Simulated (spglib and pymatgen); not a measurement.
## TbTl: a form to analyse

```cif
data_TbTl
_chemical_formula_sum 'Tb1 Tl1'
_space_group_name_H-M_alt 'Pm-3m'
_space_group_IT_number 221
_space_group_name_Hall '-P 4 2 3'
_cell_length_a 3.77848
_cell_length_b 3.77848
_cell_length_c 3.77848
_cell_angle_alpha 90.000
_cell_angle_beta 90.000
_cell_angle_gamma 90.000
loop_
_atom_site_label
_atom_site_type_symbol
_atom_site_symmetry_multiplicity
_atom_site_Wyckoff_symbol
_atom_site_fract_x
_atom_site_fract_y
_atom_site_fract_z
_atom_site_occupancy
Tb1 Tb 1 a 0.00000 0.00000 0.00000 1
Tl1 Tl 1 b 0.50000 0.50000 0.50000 1
```

Which lines does a powder of this crystal give with neutron radiation (λ = 1.5401 Å)?

Simulated powder pattern, neutron, λ = 1.5401 Å (kinematic, ideal powder, no thermal factors, coherent scattering alone; the 30 strongest lines at most, above 1 %, up to 2θ = 90°):

```json
[
 {"2θ (°)": "33.50", "d (Å)": "2.672", "I/Imax (%)": "100", "hkl": "(110)"},
 {"2θ (°)": "48.11", "d (Å)": "1.889", "I/Imax (%)": "26", "hkl": "(200)"},
 {"2θ (°)": "59.89", "d (Å)": "1.543", "I/Imax (%)": "74", "hkl": "(211)"},
 {"2θ (°)": "70.40", "d (Å)": "1.336", "I/Imax (%)": "29", "hkl": "(220)"},
 {"2θ (°)": "80.25", "d (Å)": "1.195", "I/Imax (%)": "50", "hkl": "(310)"},
 {"2θ (°)": "89.82", "d (Å)": "1.091", "I/Imax (%)": "15", "hkl": "(222)"}
]
```

The structure is the DFT-relaxed one (GGA, GGA+U or r2SCAN) of Materials Project entry mp-30878. Worked out with spglib and pymatgen to 0.01 Å.
